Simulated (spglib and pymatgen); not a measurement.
Ba(AsRu)$_{2}$ in I4/mmm

Space group I4/mmm (No. 139); a = 4.171 Å, b = 4.171 Å, c = 12.425 Å, α = 90.00°, β = 90.00°, γ = 90.00°

| atom | site | symmetry | x | y | z |
|---|---|---|---|---|---|
| Ba | 2a | 4/mmm | 0.0000 | 0.0000 | 0.0000 |
| As | 4e | 4mm | 0.0000 | 0.0000 | 0.3486 |
| Ru | 4d | -4m2 | 0.0000 | 0.5000 | 0.2500 |

Task: List all atoms of the conventional cell.

Result: 10 atoms, in fractional coordinates:

```json
[
 {"atom": "Ba", "x": "0.0000", "y": "0.0000", "z": "0.0000"},
 {"atom": "Ba", "x": "0.5000", "y": "0.5000", "z": "0.5000"},
 {"atom": "As", "x": "0.0000", "y": "0.0000", "z": "0.3486"},
 {"atom": "As", "x": "0.0000", "y": "0.0000", "z": "0.6514"},
 {"atom": "As", "x": "0.5000", "y": "0.5000", "z": "0.1514"},
 {"atom": "As", "x": "0.5000", "y": "0.5000", "z": "0.8486"},
 {"atom": "Ru", "x": "0.0000", "y": "0.5000", "z": "0.2500"},
 {"atom": "Ru", "x": "0.0000", "y": "0.5000", "z": "0.7500"},
 {"atom": "Ru", "x": "0.5000", "y": "0.0000", "z": "0.2500"},
 {"atom": "Ru", "x": "0.5000", "y": "0.0000", "z": "0.7500"}
]
```

Coordinates from mp-4109 of the Materials Project (computed, not measured). Worked out with spglib and pymatgen to 0.01 Å.
